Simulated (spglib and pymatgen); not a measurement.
A powder of Ca(GaP)2 is hexagonal.

Simulated powder pattern, Fe Kα, λ = 1.93735 Å (kinematic, ideal powder, no thermal factors, no anomalous dispersion; the 18 strongest lines at most, above 1 %, up to 2θ = 90°):

```
2θ (°)  I/Imax (%)
------  ----------
13.57           26
27.33           19
33.86           32
34.57           93
36.63           92
39.86           46
41.51           41
44.05           72
49.01           25
60.58          100
60.76           98
67.43           13
67.70          8.7
71.66           13
72.92           12
74.62          9.7
76.11           43
77.88           13
```

Problem. Assign Miller indices and find the cell.

Solution. Centring P, a = 3.841 Å, b = 3.841 Å, c = 16.400 Å, α = 90.00°, β = 90.00°, γ = 120.00°. Lines: 13.57° (0002), 27.33° (0004), 33.86° (1 0 -1 0), 34.57° (1 0 -1 1), 36.63° (1 0 -1 2), 39.86° (1 0 -1 3), 41.51° (0006), 44.05° (1 0 -1 4), 49.01° (1 0 -1 5), 60.58° (1 1 -2 0), 60.76° (1 0 -1 7), 67.43° (1 0 -1 8), 67.70° (1 1 -2 4), 71.66° (2 0 -2 1), 72.92° (2 0 -2 2), 74.62° (1 0 -1 9), 76.11° (1 1 -2 6), 77.88° (2 0 -2 4). The structure behind the pattern has space group P6₃/mmc (No. 194); the lines alone need not fix it.

The structure is the DFT-relaxed one (GGA, GGA+U or r2SCAN) of Materials Project entry mp-1078849. (spglib and pymatgen; tolerance 0.01 Å.)
